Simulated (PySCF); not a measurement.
Gas-phase reaction: CH3SH + C4H6 (butadiene) ⇌ (CH3)2S + C3H4 (propyne)

Method: PySCF energies plus ideal-gas RRHO corrections (1 bar). † marks an energy on the PBE0/def2-TZVP geometry and frequencies; other levels use their own. MP2 and CCSD(T) freeze the core. 6-31G* has spherical d functions here. All species are closed-shell singlets. B3LYP is the form with VWN-RPA correlation. MP2 isn't extrapolated to the basis-set limit; its ΔH°(298 K) is 56.2 kJ in def2-SVP and 46.9 kJ in def2-TZVPP. CCSD(T) isn't extrapolated to the basis-set limit; its ΔH°(298 K) is 73.0 kJ in def2-SVP and 61.8 kJ in def2-TZVPP. The harmonic model lacks anharmonicity and excited electronic states, which grow with temperature; levels with a mode under 35 cm⁻¹ are left out. Internal rotation in CH3SH, C4H6 (butadiene), (CH3)2S is treated as a harmonic vibration of one conformer, which makes the entropy rough.

ΔH° and ΔS° at 298 K: B3LYP/6-31G* 63 kJ, 2 J/K; BLYP/def2-TZVP† 68 kJ, 0 J/K; CCSD(T)/def2-TZVPP† 62 kJ, 0 J/K; HF/6-31G* 56 kJ, -2 J/K; HF/def2-TZVP† 63 kJ, 0 J/K; MP2/def2-SVP† 56 kJ, 0 J/K.

Q: With the heat capacities included, give log10 K (1 bar) at 500, 800, 1200, 1800, 2000 K from B3LYP/6-31G*, BLYP/def2-TZVP†, CCSD(T)/def2-TZVPP†, HF/6-31G*, HF/def2-TZVP†, MP2/def2-SVP†.

A: 
```csv
T (K),B3LYP/6-31G*,BLYP/def2-TZVP†,CCSD(T)/def2-TZVPP†,HF/6-31G*,HF/def2-TZVP†,MP2/def2-SVP†
500,-6.5,-7.0,-6.4,-5.9,-6.6,-5.8
800,-4.0,-4.4,-4.0,-3.7,-4.1,-3.6
1200,-2.6,-2.9,-2.6,-2.5,-2.7,-2.4
1800,-1.6,-1.9,-1.7,-1.7,-1.7,-1.5
2000,-1.5,-1.7,-1.5,-1.5,-1.6,-1.4
```
